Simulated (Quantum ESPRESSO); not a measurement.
Worked example: self-consistent single point of the (001) slab of Ag (cut from a parent of space group no. 225; 4 atoms in the cell) in Quantum ESPRESSO.

Method of the run: PBE, PSlibrary PAW (PBE) pseudopotentials (plane waves; Quantum ESPRESSO 7.5).

```yaml
crystal:
  lattice:
    - [2.90653, 0.00000, 0.00000]
    - [0.00000, 2.90653, 0.00000]
    - [0.00000, 0.00000, 20.16570]
  atoms:
    - { symbol: Ag, position: [0.00000, 0.00000, 0.44904] }
    - { symbol: Ag, position: [0.50000, 0.50000, 0.34712] }
    - { symbol: Ag, position: [0.00000, 0.00000, 0.65288] }
    - { symbol: Ag, position: [0.50000, 0.50000, 0.55096] }
```

Reference input (self-consistent single point, DFT, PBE, plane waves, PSlibrary PAW (PBE) pseudopotentials): ecutwfc = 50 Ry; ecutrho = 300 Ry; occupations = smearing; smearing = fd; degauss = 0.0073499 Ry; mixing_mode = local-TF; potentials = {Ag: Ag.pbe-n-kjpaw_psl.1.0.0.UPF}; K_POINTS = automatic 7 7 1 0 0 0; conv_thr = 1e-11 Ry; mixing_beta = 0.5. This run's input differs from it in these lines:

```diff
@@ -13,4 +13,4 @@
  ntyp = 1
- ecutwfc = 50
- ecutrho = 300
+ ecutwfc = 100
+ ecutrho = 600
  occupations = 'smearing'
```

The program printed (abridged):

```
     Self-consistent Calculation

     iteration #  1     ecut=   100.00 Ry     beta= 0.50

     Threshold (ethr) on eigenvalues was too large:
     Diagonalizing with lowered threshold

     total energy              =   -1421.17770711 Ry
     estimated scf accuracy    <       0.09181977 Ry

     iteration #  2     ecut=   100.00 Ry     beta= 0.50

     total energy              =   -1421.16613893 Ry
     estimated scf accuracy    <       0.05028268 Ry

     iteration #  3     ecut=   100.00 Ry     beta= 0.50

     total energy              =   -1421.17044985 Ry
     estimated scf accuracy    <       0.00665516 Ry

   [... 11 blocks of this kind left out ...]

     iteration # 15     ecut=   100.00 Ry     beta= 0.50

     negative rho (up, down):  2.019E-06 0.000E+00

     total energy              =   -1421.17058446 Ry
     estimated scf accuracy    <          1.3E-11 Ry

     iteration # 16     ecut=   100.00 Ry     beta= 0.50

     negative rho (up, down):  1.902E-06 0.000E+00
     End of self-consistent calculation

     the Fermi energy is     2.4405 ev

!    total energy              =   -1421.17058446 Ry
     estimated scf accuracy    <          1.2E-12 Ry
     smearing contrib. (-TS)   =      -0.00396421 Ry
     internal energy E=F+TS    =   -1421.16662025 Ry

     convergence has been achieved in  16 iterations

     negative rho (up, down):  1.902E-06 0.000E+00

     Forces acting on atoms (cartesian axes, Ry/au):

     atom    1 type  1   force =     0.00000000    0.00000000   -0.00557838
     atom    2 type  1   force =     0.00000000    0.00000000    0.00026014
     atom    3 type  1   force =     0.00000000    0.00000000   -0.00026014
     atom    4 type  1   force =     0.00000000    0.00000000    0.00557838

     Total force =     0.007898     Total SCF correction =     0.000004

     negative rho (up, down):  1.902E-06 0.000E+00
          total   stress  (Ry/bohr**3)                   (kbar)     P=        0.99
   0.00000258   0.00000000   0.00000000            0.38        0.00        0.00
   0.00000000   0.00000258   0.00000000            0.00        0.38        0.00
   0.00000000   0.00000000   0.00001501            0.00        0.00        2.21

   JOB DONE.
```

The run converged in 16 iterations. Against the reference run the free energy goes down by 70.9 meV/atom and the largest force hardly changes (0.144 to 0.143 eV/Å).

The starting cell has typed, rounded lattice constants, without a prior relaxation at this level. The slab is cut from that crystal, and its faces are unrelaxed. Its lattice was rescaled by up to half a per cent.

Cost on one core of a shared machine: roughly 5 min.
